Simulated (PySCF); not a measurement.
Gas-phase reaction: B₂H₆ + 3 N₂ ⇌ 2 B + 6 NH

Energies from PySCF, thermal terms from the rigid-rotor harmonic-oscillator model, ideal gas at 1 bar. † marks an energy on the PBE0/def2-TZVP geometry and frequencies; other levels use their own. CCSD(T) freezes the core. 6-31G* has spherical d functions here. Open shells (unrestricted): B (multiplicity 2, electronic degeneracy 6), NH (multiplicity 3); the rest are closed-shell singlets. Spin-orbit splitting is ignored; it lowers the true energy and changes the entropy of B. B3LYP is the form with VWN-RPA correlation. CCSD(T) isn't extrapolated to the basis-set limit; its ΔH°(298 K) is 3135.3 kJ in def2-SVP and 3150.0 kJ in def2-TZVPP. The harmonic model lacks anharmonicity and excited electronic states, which grow with temperature; levels with a mode under 35 cm⁻¹ are left out.

```
level                ΔE electronic, kJ  ΔH°(298 K), kJ  ΔS°(298 K), J/K  ΔG°(600 K), kJ
-------------------  -----------------  --------------  ---------------  --------------
B3LYP/6-31G*                      3246            3178              587            2819
B3LYP/def2-TZVP†                  3238            3174              587            2815
CCSD(T)/def2-TZVPP†               3215            3150              587            2791
HF/6-31G*                         2215            2144              588            1783
HF/def2-TZVP†                     2211            2146              587            1787
PBE0/def2-QZVP†                   3234            3169              587            2810
PBE0/def2-TZVP                    3247            3183              587            2824
ωB97X-V/def2-TZVP†                3324            3259              587            2900
```
ΔH° is lowest at HF/6-31G* and highest at ωB97X-V/def2-TZVP†. No reference value is set beside these.
